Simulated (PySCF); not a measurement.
Level of theory: PySCF 2.14.0 with r2SCAN-D4/def2-TZVP. All species are isolated molecules in the gas phase. 

Reference species (SMILES): `[SiH3][Ga][SiH3]` (neutral, multiplicity 2).

| Quantity | Value |
|---|---|
| dipole moment | 0.17 D |

Changed species: `[GaH][SiH3]` (radical fragment; the reference has radical fragment).

Task: Give the shifts of the dipole moment.

Result: the dipole moment rises by 0.08 D, to 0.25 D.
